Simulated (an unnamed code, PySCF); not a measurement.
A series of F-Si bond dissociation energy values:

A. F[SiH2][SiH3] -> [SiH2][SiH3] + F atom
B. F[Si]F → F[Si] + F atom
C. F[Si](F)F -> F[Si]F + F atom
D. N[Si](F)(F)F → N[Si](F)F + F atom

Quantity: bond dissociation energy (enthalpy at 298 K, with B3LYP-D3(BJ) rigid-rotor harmonic-oscillator terms), kcal/mol. Structures are relaxed separately at B3LYP-D3(BJ)/def2-TZVP in the unnamed code, one conformer each, not searched for the lowest. Frequencies are from the unnamed code or PySCF. Unstable Hartree-Fock reference: F[Si]F. Correlated levels leave the core frozen unless marked. Open shells are spin-unrestricted. No spin-orbit coupling. Non-relativistic. Basis-set limits of correlation are two-point, X^-3; Hartree-Fock from the larger set. [CCSD(T)-MP2]/basis is that difference in the basis named.

```csv
,RI-HF/cc-pV(Q+d)Z (unnamed code),HSE06/def2-TZVPD (unnamed code),wB97X-V/def2-TZVPD (unnamed code),"RI-MP2/CBS(cc-pV(T+d)Z,cc-pV(Q+d)Z)+[CCSD(T)-MP2]/cc-pV(T+d)Z (unnamed code)"
A,108.8,139.5,145.5,147.6
B,113.1,149.0,152.8,156.1
C,88.2,105.6,104.4,106.6
D,128.6,156.9,162.3,166.9
```
